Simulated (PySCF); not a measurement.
Gas-phase reaction: 2 C2HF5 + 2 C2H4 → 3 CH2CF2 + 2 CH2F2

Computed with PySCF and rigid-rotor harmonic-oscillator thermochemistry at 1 bar. † marks an energy on the PBE0/def2-TZVP geometry and frequencies; other levels use their own. MP2 and CCSD(T) freeze the core. 6-31G* has spherical d functions here. All species are closed-shell singlets. MP2 isn't extrapolated to the basis-set limit. CCSD(T) isn't extrapolated to the basis-set limit.

```json
[
 {"level": "CCSD(T)/def2-SVP†", "ΔH°(298 K), kJ": "202"},
 {"level": "HF/6-31G*", "ΔH°(298 K), kJ": "217"},
 {"level": "M06-2X/def2-TZVP†", "ΔH°(298 K), kJ": "[?]"},
 {"level": "MP2/def2-TZVPP†", "ΔH°(298 K), kJ": "[?]"},
 {"level": "PBE/def2-SVP", "ΔH°(298 K), kJ": "159"},
 {"level": "PBE/def2-TZVP†", "ΔH°(298 K), kJ": "[?]"}
]
```

Problem. Complete the blanks.

Solution. 
- M06-2X/def2-TZVP†, ΔH°(298 K), kJ: 160
- MP2/def2-TZVPP†, ΔH°(298 K), kJ: 170
- PBE/def2-TZVP†, ΔH°(298 K), kJ: 123
